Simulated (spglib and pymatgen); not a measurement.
This cell was written in a non-standard basis with a shifted origin.

```
Ni6Mo2P3
1.0
   -3.52751   -12.84886     0.00000
    3.52751     0.00000     0.00000
   -3.52751    12.84886     5.67483
Mo Ni P
4 12 6
Direct
  0.45540   0.00333   0.66780
  0.72306   0.53865   0.43546
  0.79068   0.33861   0.66780
  0.05834   0.87393   0.43546
  0.93459   0.00408   0.18936
  0.05733   0.44096   0.00350
  0.23824   0.40137   0.28300
  0.94402   0.31293   0.48878
  0.56972   0.56433   0.61448
  0.27550   0.47589   0.82026
  0.35461   0.42410   0.18936
  0.86015   0.24378   0.00350
  0.45641   0.43630   0.09976
  0.57915   0.87318   0.91390
  0.15913   0.45316   0.91390
  0.65359   0.63348   0.09976
  0.67894   0.28277   0.22370
  0.46936   0.22562   0.37613
  0.19338   0.94964   0.37613
  0.83480   0.59449   0.87956
  0.32036   0.92762   0.72713
  0.04438   0.65164   0.72713
```

Problem. What is the symmetry of this crystal? Give space group, standard cell and sites.

Solution. Orthorhombic, point group mmm, Pearson symbol oP22; the primitive cell holds 22 atoms. Sites, in one of the equivalent choices of origin:

Space group Pmmn, origin choice 1 (No. 59); a = 3.5275 Å, b = 12.8489 Å, c = 5.6748 Å, α = β = γ = 90.00°

```csv
atom,site,symmetry,x,y,z
Ni,4e,m..,0.0000,0.4014,0.4519
Ni,2b,mm2,0.0000,0.5000,0.0628
Ni,4e,m..,0.0000,0.2100,0.3623
Ni,2a,mm2,0.0000,0.0000,0.2686
Mo,4e,m..,0.5000,0.3324,0.1162
P,4e,m..,0.5000,0.1380,0.1755
P,2a,mm2,0.0000,0.0000,0.6721
```

The structure is the DFT-relaxed one (GGA, GGA+U or r2SCAN) of Materials Project entry mp-630883. By spglib and pymatgen, symprec 0.01 Å.
